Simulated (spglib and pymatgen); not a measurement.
Space group Pnma (No. 62); a = 10.9332 Å, b = 6.3752 Å, c = 4.8635 Å, α = β = γ = 90.00°

```json
[
 {"atom": "Li", "site": "4b", "symmetry": "-1", "x": "0.0000", "y": "0.0000", "z": "0.5000"},
 {"atom": "Cd", "site": "4c", "symmetry": ".m.", "x": "0.2164", "y": "0.2500", "z": "0.0421"},
 {"atom": "P", "site": "4c", "symmetry": ".m.", "x": "0.0882", "y": "0.7500", "z": "0.1037"},
 {"atom": "O", "site": "8d", "symmetry": "1", "x": "0.1543", "y": "0.5547", "z": "0.2357"},
 {"atom": "O", "site": "4c", "symmetry": ".m.", "x": "0.4079", "y": "0.2500", "z": "0.2878"},
 {"atom": "O", "site": "4c", "symmetry": ".m.", "x": "0.0436", "y": "0.2500", "z": "0.7740"}
]
```

Primitive lattice vectors (Å):
```
10.9332   0.0000   0.0000
 0.0000   6.3752   0.0000
 0.0000   0.0000   4.8635
```

Question: Compute the reciprocal basis b1, b2, b3 (a_i·b_j = 2π δ_ij).

Answer: rows in 1/Å:
```
0.5747  0.0000  0.0000
0.0000  0.9856  0.0000
0.0000  0.0000  1.2919
```

Zone volume 0.7317 Å⁻³.

Question: How many irreducible k-points remain of a Γ-centred 2×4×5 mesh, with time reversal?

Answer: 18 of 40.

The structure is the DFT-relaxed one (GGA, GGA+U or r2SCAN) of Materials Project entry mp-9018. (spglib and pymatgen; tolerance 0.01 Å.)
